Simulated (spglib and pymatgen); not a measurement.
LiCuO2 in C2/m

Space group C2/m (No. 12); a = 5.706 Å, b = 2.697 Å, c = 5.512 Å, α = 90.00°, β = 119.43°, γ = 90.00°

| atom | site | symmetry | x | y | z |
|---|---|---|---|---|---|
| Li | 2c | 2/m | 0.5000 | 0.5000 | 0.5000 |
| Cu | 2a | 2/m | 0.0000 | 0.0000 | 0.0000 |
| O | 4i | m | 0.0753 | 0.5000 | 0.2521 |

### Question
Decompose the zone-centre vibrations into irreducible representations and say which are IR or Raman active.

### Answer
Point group 2/m, 4 atoms in the primitive cell, 12 modes. Γ = 2Ag + Bg + 3Au + 6Bu. Acoustic: Au + 2Bu. IR active: 2Au + 4Bu. Raman active: 2Ag + Bg. Silent: none. (Labels as in phonopy's character tables, standard setting.)

Coordinates from mp-9158 of the Materials Project (computed, not measured). (spglib and pymatgen; tolerance 0.01 Å.)
